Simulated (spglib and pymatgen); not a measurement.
**CeSi₃Rh in I4mm**

Space group I4mm (No. 107); a = 4.221 Å, b = 4.221 Å, c = 9.828 Å, α = 90.00°, β = 90.00°, γ = 90.00°

```tsv
atom	site	symmetry	x	y	z
Ce	2a	4mm	0.0000	0.0000	0.0009
Si	2a	4mm	0.0000	0.0000	0.4170
Si	4b	2mm.	0.0000	0.5000	0.2666
Rh	2a	4mm	0.0000	0.0000	0.6579
```

Question: What layers does a cut along (110) meet, and what is the surface unit cell?

Answer: Surface mesh 5.750 Å × 5.750 Å, angle 117.4°, area 29.34 Å². The stacking repeats (up to a lateral shift) every 2.985 Å. Layers (atoms within 0.1 Å grouped), per mesh:

| layer | height (Å) | atoms | gap to next (Å) |
|---|---|---|---|
| 1 | 0.00 | Si2 | 1.49 |
| 2 | 1.49 | Ce Rh Si | 1.49 |

Coordinates from mp-1070394 of the Materials Project (computed, not measured). Analysis: spglib and pymatgen, 0.01 Å.
